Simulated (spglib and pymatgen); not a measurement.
```
DyMg2
1.0
    6.02304     0.00000     0.00000
   -3.01152     5.21611     0.00000
    0.00000     0.00000     9.79477
Dy Mg
4 8
Cartesian
  0.00000   3.47740   4.26954
  3.01152   1.73870   5.52523
  3.01152   1.73870   9.16693
  0.00000   3.47740   0.62784
  0.00000   1.78260   7.34608
  3.01152   3.43351   2.44869
  4.47926   0.89130   2.44869
 -1.46774   4.32481   7.34608
  1.46774   4.32481   7.34608
  1.54378   0.89130   2.44869
  0.00000   0.00000   0.00000
  0.00000   0.00000   4.89738
```

Problem. Compute the reciprocal basis b1, b2, b3 (a_i·b_j = 2π δ_ij).

Solution. rows in 1/Å:
```
1.0432  0.6023  0.0000
0.0000  1.2046  0.0000
0.0000  0.0000  0.6415
```

Zone volume 0.8061 Å⁻³.

Problem. How many irreducible k-points remain of a Γ-centred 5×5×3 mesh, with time reversal?

Solution. 10 of 75.

Structure: Materials Project mp-30602, relaxed with DFT. Analysis: spglib and pymatgen, 0.01 Å.
